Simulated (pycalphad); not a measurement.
Source of the numbers: pycalphad with the COST 507 light-alloy database (1999); pressure 1 atm. These are 1990s assessments: newer ones move some temperatures and phases.

Molar enthalpy of Al-2.054Sn-1.979Zn (wt.%) in equilibrium (SER reference):

```json
[
 {"T (K)": "1100", "H (kJ/mol)": "34.27", "phases": "liquid"},
 {"T (K)": "1060", "H (kJ/mol)": "33.00", "phases": "liquid"},
 {"T (K)": "1020", "H (kJ/mol)": "31.73", "phases": "liquid"},
 {"T (K)": "980", "H (kJ/mol)": "30.46", "phases": "liquid"},
 {"T (K)": "940", "H (kJ/mol)": "29.20", "phases": "liquid"},
 {"T (K)": "900", "H (kJ/mol)": "18.06", "phases": "fcc + liquid"},
 {"T (K)": "860", "H (kJ/mol)": "16.10", "phases": "fcc + liquid"},
 {"T (K)": "820", "H (kJ/mol)": "14.71", "phases": "fcc + liquid"},
 {"T (K)": "780", "H (kJ/mol)": "13.45", "phases": "fcc + liquid"},
 {"T (K)": "740", "H (kJ/mol)": "12.22", "phases": "fcc + liquid"},
 {"T (K)": "700", "H (kJ/mol)": "11.02", "phases": "fcc + liquid"},
 {"T (K)": "660", "H (kJ/mol)": "9.84", "phases": "fcc + liquid"},
 {"T (K)": "620", "H (kJ/mol)": "8.69", "phases": "fcc + liquid"},
 {"T (K)": "580", "H (kJ/mol)": "7.56", "phases": "fcc + liquid"},
 {"T (K)": "540", "H (kJ/mol)": "6.44", "phases": "fcc + liquid"},
 {"T (K)": "500", "H (kJ/mol)": "5.35", "phases": "fcc + liquid"},
 {"T (K)": "460", "H (kJ/mol)": "4.24", "phases": "fcc + bct (Sn)"},
 {"T (K)": "420", "H (kJ/mol)": "3.19", "phases": "fcc + bct (Sn)"},
 {"T (K)": "380", "H (kJ/mol)": "2.16", "phases": "fcc + bct (Sn)"}
]
```

Cooling from 940 K to 460 K, across the freezing range, releases 25.0 kJ/mol, or 899 J/g. The slope is 32 J/(mol K) in the liquid and 26 J/(mol K) just below the solidus, where it includes any heat of precipitation. Liquidus 927 K, solidus 496 K. Changes were sought between steps of 40 K, so a narrower field can be missed.
